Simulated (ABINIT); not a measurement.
Short convergence ladders for CsBr (P4mm, 2 atoms in the cell)

```
CELL_PARAMETERS angstrom
      4.26855     0.00000     0.00000
      0.00000     4.26855     0.00000
      0.00000     0.00000     4.26855
ATOMIC_POSITIONS crystal
  Cs 0.00000 0.00000 0.01171
  Br 0.50000 0.50000 0.50000
```

Base method: PBE, norm-conserving pseudopotentials (PseudoDojo nc-sr-05 PBE standard) (plane waves; ABINIT).

Base settings: pseudos = [Cs.upf, Br.upf]; ecut = 25 Ha; ixc = 11; occopt = 3; tsmear = 0.02 eV; ngkpt = 2 2 2; nshiftk = 1; shiftk = 0 0 0; potentials = PseudoDojo nc-sr-05 PBE standard; nband = 13.

The count of work is k-points × plane waves × bands × iterations; it is no time. Core times come from one kind of shared machine, to one figure; runs under 30 s give none.

**The cutoff for other potential files**

Level: DFT, PBE, plane waves, norm-conserving pseudopotentials (PseudoDojo nc-fr-04 PBE standard).

In this ladder: potentials = PseudoDojo nc-fr-04 PBE standard.

The second cell is the first with its lattice scaled by 0.98.

The mesh stays at the base's, so the ladder's end is converged at best in this setting alone.

```csv
ecut,free energy less the last step's (meV/atom),energy of the compressed cell less the first (meV/atom),pressure (GPa),count of work / last
11 Ha,458.81,13.01,-5.13,0.087
14 Ha,81.28,39.87,0.29,0.13
18 Ha,6.35,42.10,2.00,0.17
21 Ha,1.42,41.33,2.14,0.25
25 Ha,0.42,41.20,2.16,0.30
30 Ha,0.23,41.17,2.17,0.43
38 Ha,0.08,41.17,2.17,0.66
50 Ha,0.00,41.17,2.17,1.0
```

Coarsest ecut that holds the pressure within 0.05 GPa of the last step, with all finer ones: 21 Ha, at 0.25 of the last step's count of work; the step before is off by 0.17 GPa.

Coarsest ecut that holds the energy of the compressed cell less the first within 0.5 meV/atom of the last step, with all finer ones: 21 Ha, at 0.25 of the last step's count of work; the step before is off by 0.93 meV/atom.

Coarsest ecut that holds the free energy within 1 meV/atom of the last step, with all finer ones: 25 Ha, at 0.30 of the last step's count of work; the step before is off by 1.4 meV/atom.

The energy difference between the two cells stays within 1 meV/atom of the last step's from 18 Ha on, the total only from 25 Ha on: much of the error is common to both cells and cancels.

At the lowest cutoff the pressure lies 7.3 GPa under the last step's, the usual sign of Pulay stress in an incomplete plane-wave basis.

**The cutoff for other potential files**

Level: DFT, PBE, plane waves, norm-conserving pseudopotentials (PseudoDojo nc-sr-05 PBE stringent).

In this ladder: nband = 18; potentials = PseudoDojo nc-sr-05 PBE stringent.

The second cell is the first with its lattice scaled by 0.98.

The mesh stays at the base's, so the ladder's end is converged at best in this setting alone.

| ecut | free energy less the last step's (meV/atom) | energy of the compressed cell less the first (meV/atom) | pressure (GPa) | largest difference of a force vector from the last step's (eV/Å) | count of work / last |
|---|---|---|---|---|---|
| 17 Ha | 55025.56 | -405.82 | -692.45 | 0.275 | 0.092 |
| 21 Ha | 15807.62 | 671.22 | -316.79 | 0.068 | 0.13 |
| 27 Ha | 1169.18 | 79.59 | -43.18 | 0.000 | 0.20 |
| 32 Ha | 54.93 | 37.78 | -1.50 | 0.000 | 0.26 |
| 38 Ha | 0.70 | 40.97 | 2.15 | 0.000 | 0.33 |
| 46 Ha | 0.45 | 40.94 | 2.15 | 0.000 | 0.47 |
| 57 Ha | 0.20 | 40.95 | 2.15 | 0.000 | 0.65 |
| 76 Ha | 0.00 | 40.95 | 2.16 | 0.000 | 1.0 |

Coarsest ecut that holds the forces within 0.005 eV/Å of the last step, with all finer ones: 27 Ha, at 0.20 of the last step's count of work; the step before is off by 0.068 eV/Å.

Coarsest ecut that holds the energy of the compressed cell less the first within 0.5 meV/atom of the last step, with all finer ones: 38 Ha, at 0.33 of the last step's count of work; the step before is off by 3.2 meV/atom.

Coarsest ecut that holds the pressure within 0.1 GPa of the last step, with all finer ones: 38 Ha, at 0.33 of the last step's count of work; the step before is off by 3.7 GPa.

At the lowest cutoff the pressure lies 695 GPa under the last step's, the usual sign of Pulay stress in an incomplete plane-wave basis.

**The relaxed cell against the cutoff**

On CsBr (Pm-3m, 2 atoms in the cell): atoms on their sites.

In this ladder: ionmov = 22; ntime = 40; tolmxf = 5e-05 Ha/bohr; optcell = 2; dilatmx = 1.08; ecutsm = 0.5 Ha.

The mesh stays at the base's, so the ladder's end is converged at best in this setting alone.

```tsv
ecut	relaxed volume (Å³/atom)	relaxation steps	core time / last (rough)
12 Ha	39.744	4	–
15 Ha	44.169	11	–
18 Ha	44.385	7	–
21 Ha	44.454	7	–
25 Ha	44.440	7	–
30 Ha	44.435	7	0.5
38 Ha	44.436	7	0.6
50 Ha	44.434	7	1
```

Coarsest ecut that holds the relaxed volume within 0.222 Å³/atom of the last step, with all finer ones: 18 Ha; the step before is off by 0.26 Å³/atom.

At the lowest cutoff the cell relaxes to a volume 11 % smaller than at the highest.

On the base run: the starting cell has typed, rounded lattice constants, without a prior relaxation at this level. Its lattice was rescaled by up to half a per cent. One atom was moved a little off its site on purpose. The mesh is very coarse (it stands for a supercell whose shortest vector is 9 Å): a converged loop gives no converged values here.
